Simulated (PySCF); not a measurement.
Gas-phase reaction: AlH + HCl ⇌ AlH₂Cl

Energies from PySCF, thermal terms from the rigid-rotor harmonic-oscillator model, ideal gas at 1 bar. † marks an energy on the PBE0/def2-TZVP geometry and frequencies; other levels use their own. MP2 and CCSD(T) freeze the core. 6-31G* has spherical d functions here. All species are closed-shell singlets. B3LYP is the form with VWN-RPA correlation. AlH₂Cl: computed as isolated molecules; such fragments, hydroxides, amides, oligomers or adducts are transient or little studied in the gas. MP2 isn't extrapolated to the basis-set limit. CCSD(T) isn't extrapolated to the basis-set limit.

| level | ΔH°(298 K), kJ |
|---|---|
| B3LYP/6-31G* | -274 |
| CCSD(T)/def2-SVP† | ___ |
| CCSD(T)/def2-TZVPP† | ___ |
| MP2/def2-SVP† | ___ |
| PBE/def2-SVP | ___ |
| PBE0/def2-SVP† | -286 |
| PBE0/def2-TZVP | -278 |
| LDA/def2-TZVP† | -288 |

Q: Fill in the missing entries.

A: 
- CCSD(T)/def2-SVP†, ΔH°(298 K), kJ: -266
- CCSD(T)/def2-TZVPP†, ΔH°(298 K), kJ: -267
- MP2/def2-SVP†, ΔH°(298 K), kJ: -289
- PBE/def2-SVP, ΔH°(298 K), kJ: -279
